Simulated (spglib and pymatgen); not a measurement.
```cif
data_HF10PPb2
_chemical_formula_sum 'H1 P1 Pb2 F10'
_space_group_name_H-M_alt 'P-1'
_space_group_IT_number 2
_space_group_name_Hall '-P 1'
_cell_length_a 4.65817
_cell_length_b 4.84348
_cell_length_c 8.92981
_cell_angle_alpha 86.176
_cell_angle_beta 76.641
_cell_angle_gamma 81.788
loop_
_atom_site_label
_atom_site_type_symbol
_atom_site_symmetry_multiplicity
_atom_site_Wyckoff_symbol
_atom_site_fract_x
_atom_site_fract_y
_atom_site_fract_z
_atom_site_occupancy
H1 H 1 h 0.50000 0.50000 0.50000 1
P1 P 1 c 0.00000 0.50000 0.00000 1
Pb1 Pb 2 i 0.32493 0.03187 0.31428 1
F1 F 2 i 0.67993 0.70072 0.03439 1
F2 F 2 i 0.84378 0.24071 0.09624 1
F3 F 2 i 0.06660 0.59661 0.15977 1
F4 F 2 i 0.38804 0.52716 0.39662 1
F5 F 2 i 0.21106 0.02126 0.58544 1
```

Q: What layers does a cut along (100) meet, and what is the surface unit cell?

A: Surface mesh 4.843 Å × 8.930 Å, angle 93.8°, area 43.16 Å². The stacking repeats (up to a lateral shift) every 4.493 Å. Layers (atoms within 0.1 Å grouped), per mesh:

```json
[
 {"layer": "1", "height (Å)": "0.00", "atoms": "F", "gap to next (Å)": "0.29"},
 {"layer": "2", "height (Å)": "0.29", "atoms": "Pb F", "gap to next (Å)": "0.50"},
 {"layer": "3", "height (Å)": "0.80", "atoms": "F", "gap to next (Å)": "0.25"},
 {"layer": "4", "height (Å)": "1.04", "atoms": "F", "gap to next (Å)": "0.40"},
 {"layer": "5", "height (Å)": "1.44", "atoms": "F", "gap to next (Å)": "0.30"},
 {"layer": "6", "height (Å)": "1.74", "atoms": "P", "gap to next (Å)": "0.30"},
 {"layer": "7", "height (Å)": "2.04", "atoms": "F", "gap to next (Å)": "0.40"},
 {"layer": "8", "height (Å)": "2.45", "atoms": "F", "gap to next (Å)": "0.25"},
 {"layer": "9", "height (Å)": "2.69", "atoms": "F", "gap to next (Å)": "0.50"},
 {"layer": "10", "height (Å)": "3.19", "atoms": "F Pb", "gap to next (Å)": "0.29"},
 {"layer": "11", "height (Å)": "3.49", "atoms": "F", "gap to next (Å)": "0.50"},
 {"layer": "12", "height (Å)": "3.99", "atoms": "H", "gap to next (Å)": "0.50"}
]
```

Coordinates from mp-865973 of the Materials Project (computed, not measured). (spglib and pymatgen; tolerance 0.01 Å.)
